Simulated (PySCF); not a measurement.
Gas-phase reaction: 5 H₂SiO + 2 H₂O₂ = 3 SiO(OH)₂ + 2 SiH₄

Energies from PySCF, thermal terms from the rigid-rotor harmonic-oscillator model, ideal gas at 1 bar. S°(298 K) at PBE0/def2-TZVP differs from the NASA 1993 table for H₂O₂ (-8 J/mol/K); whether the harmonic model or the table's entry is off was not settled. † marks an energy on the PBE0/def2-TZVP geometry and frequencies. CCSD(T) freezes the core. All species are closed-shell singlets. B3LYP is the form with VWN-RPA correlation. No R ln 2 is added for the mirror-image form of H₂O₂. H₂SiO, SiO(OH)₂: computed as isolated molecules; such fragments, hydroxides, amides, oligomers or adducts are transient or little studied in the gas. CCSD(T) isn't extrapolated to the basis-set limit; its ΔH°(298 K) is -1478.4 kJ in def2-SVP and -1581.1 kJ in def2-TZVPP. The harmonic model lacks anharmonicity and excited electronic states, which grow with temperature; levels with a mode under 35 cm⁻¹ are left out. Internal rotation in H₂O₂, SiO(OH)₂ is treated as a harmonic vibration of one conformer, which makes the entropy rough. Warning, large T1 diagnostic: H₂SiO (CCSD(T)/def2-SVP†, CCSD(T)/def2-TZVPP†).

ΔH° and ΔS° at 298 K: B3LYP/def2-TZVP† -1524 kJ, -344 J/K; CCSD(T)/def2-SVP† -1478 kJ, -344 J/K; CCSD(T)/def2-TZVPP† -1581 kJ, -344 J/K.

Q: With the heat capacities included, give log10 K (1 bar) at 600, 800, 1000, 1800, 2500 K from B3LYP/def2-TZVP†, CCSD(T)/def2-SVP†, CCSD(T)/def2-TZVPP†.

A: 
| T (K) | B3LYP/def2-TZVP† | CCSD(T)/def2-SVP† | CCSD(T)/def2-TZVPP† |
|---|---|---|---|
| 600 | 114.9 | 110.9 | 119.9 |
| 800 | 81.9 | 79.0 | 85.7 |
| 1000 | 62.3 | 59.9 | 65.3 |
| 1800 | 27.5 | 26.2 | 29.2 |
| 2500 | 15.6 | 14.6 | 16.8 |
